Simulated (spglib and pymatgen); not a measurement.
**DyP$_{3}$H$_{6}$O$_{6}$ in C2/m**

```cif
data_H24Dy4O24P12
_chemical_formula_sum 'Dy4 H24 P12 O24'
_space_group_name_H-M_alt 'C2/m'
_space_group_IT_number 12
_space_group_name_Hall '-C 2y'
_cell_length_a 15.20881
_cell_length_b 5.81669
_cell_length_c 12.51482
_cell_angle_alpha 90.000
_cell_angle_beta 122.103
_cell_angle_gamma 90.000
loop_
_atom_site_label
_atom_site_type_symbol
_atom_site_symmetry_multiplicity
_atom_site_Wyckoff_symbol
_atom_site_fract_x
_atom_site_fract_y
_atom_site_fract_z
_atom_site_occupancy
Dy1 Dy 2 c 0.50000 0.50000 0.50000 1
Dy2 Dy 2 a 0.00000 0.00000 0.00000 1
H1 H 8 j 0.22240 0.19130 0.37950 1
H2 H 4 i 0.32390 0.00000 0.16860 1
H3 H 4 i 0.49760 0.00000 0.27390 1
H4 H 4 i 0.26560 0.50000 0.08660 1
H5 H 4 i 0.20370 0.50000 0.21230 1
P1 P 4 i 0.15570 0.00000 0.35140 1
P2 P 4 i 0.41310 0.00000 0.29170 1
P3 P 4 i 0.17130 0.50000 0.08330 1
O1 O 4 i 0.11890 0.00000 0.44330 1
O2 O 4 i 0.07390 0.00000 0.21140 1
O3 O 8 j 0.11410 0.27670 0.02300 1
O4 O 8 j 0.41400 0.22300 0.35560 1
```

### Question
Decompose the zone-centre vibrations into irreducible representations and say which are IR or Raman active.

### Answer
Point group 2/m, 32 atoms in the primitive cell, 96 modes. Γ = 27Ag + 18Bg + 20Au + 31Bu. Acoustic: Au + 2Bu. IR active: 19Au + 29Bu. Raman active: 27Ag + 18Bg. Silent: none. (Labels as in phonopy's character tables, standard setting.)

### Question
Can this crystal be polar, piezoelectric or chiral, and how many independent tensor components has it?

### Answer
- Point group = 2/m
- Centre of inversion = yes
- Chiral (Sohncke) group = no
- Spontaneous polarisation = forbidden
- Dielectric tensor = 4 independent; non-zero ε11, ε22, ε33, ε13
- Piezoelectric tensor = all zero
- Elastic tensor = 13 independent; non-zero C11, C12, C13, C15, C22, C23, C25, C33, C35, C44, C46, C55, C66

(Cartesian frame: b along y, a along x; Voigt indices.)

Coordinates from mp-1198016 of the Materials Project (computed, not measured). Analysis: spglib and pymatgen, 0.01 Å.
